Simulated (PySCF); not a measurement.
Gas-phase reaction: AlH + 2 N + 3 AlCl3.NH3 + AlCl = 5 AlCl2NH2

Computed with PySCF (xtb for GFN2) and rigid-rotor harmonic-oscillator thermochemistry at 1 bar. † marks an energy on the PBE0/def2-TZVP geometry and frequencies; other levels use their own. MP2 freezes the core. 6-31G* has spherical d functions here. Open shells (unrestricted): N (multiplicity 4); the rest are closed-shell singlets. GFN2 has no spin-polarisation term. Adducts (AlCl3.NH3) have no counterpoise correction, and HF, PBE, BLYP, B3LYP and PBE0 lack dispersion. AlCl2NH2: computed as isolated molecules; such fragments, hydroxides, amides, oligomers or adducts are transient or little studied in the gas. MP2 isn't extrapolated to the basis-set limit; its ΔH°(298 K) is -1113.8 kJ in def2-SVP and -1252.7 kJ in def2-TZVPP. The harmonic model lacks anharmonicity and excited electronic states, which grow with temperature; levels with a mode under 35 cm⁻¹ are left out. Soft modes under 120 cm⁻¹ make the harmonic entropy rough for AlCl3.NH3.

ΔH° and ΔS° at 298 K: GFN2-xTB -2207 kJ, -235 J/K; HF/6-31G* -578 kJ, -229 J/K; MP2/def2-TZVPP† -1253 kJ, -224 J/K; PBE/def2-SVP -1237 kJ, -213 J/K; PBE/def2-TZVP† -1300 kJ, -224 J/K; PBE0/def2-TZVP -1234 kJ, -224 J/K.

With the heat capacities included, give log10 K (1 bar) at 500, 1400, 1600, 2000, 2500 K from GFN2-xTB, HF/6-31G*, MP2/def2-TZVPP†, PBE/def2-SVP, PBE/def2-TZVP†, PBE0/def2-TZVP.


| T (K) | GFN2-xTB | HF/6-31G* | MP2/def2-TZVPP† | PBE/def2-SVP | PBE/def2-TZVP† | PBE0/def2-TZVP |
|---|---|---|---|---|---|---|
| 500 | 218.2 | 48.4 | 119.1 | 118.1 | 124.0 | 117.2 |
| 1400 | 69.8 | 9.6 | 35.0 | 35.0 | 36.8 | 34.3 |
| 1600 | 59.5 | 6.9 | 29.2 | 29.2 | 30.7 | 28.6 |
| 2000 | 45.1 | 3.1 | 21.0 | 21.1 | 22.2 | 20.5 |
| 2500 | 33.5 | 0.1 | 14.4 | 14.7 | 15.4 | 14.0 |
